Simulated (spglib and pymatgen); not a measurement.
Space group P6₃ (No. 173); a = 10.2254 Å, b = 10.2254 Å, c = 6.5193 Å, α = 90.00°, β = 90.00°, γ = 120.00°

```
atom  site  symmetry       x       y       z
----  ----  --------  ------  ------  ------
Dy      6c         1  0.3575  0.1544  0.3932
Cu      2a       3..  0.0000  0.0000  0.4993
Sn      2b       3..  0.3333  0.6667  0.3218
Se      6c         1  0.1464  0.2652  0.4686
Se      6c         1  0.0780  0.5201  0.1386
Se      2b       3..  0.6667  0.3333  0.2142
```

**Question.** Which tensor components does the point group allow?

**Answer.** 
| Property | Value |
|---|---|
| Point group | 6 |
| Centre of inversion | no |
| Chiral (Sohncke) group | yes |
| Spontaneous polarisation | allowed, components z |
| Dielectric tensor | 2 independent; non-zero ε11, ε22, ε33 |
| Piezoelectric tensor | 4 independent; non-zero d14, d15, d24, d25, d31, d32, d33 |
| Elastic tensor | 5 independent; non-zero C11, C12, C13, C22, C23, C33, C44, C55, C66 |

(Cartesian frame: a along x, b in the xy plane; Voigt indices.)

Structure: Materials Project mp-510539, relaxed with DFT. By spglib and pymatgen, symprec 0.01 Å.
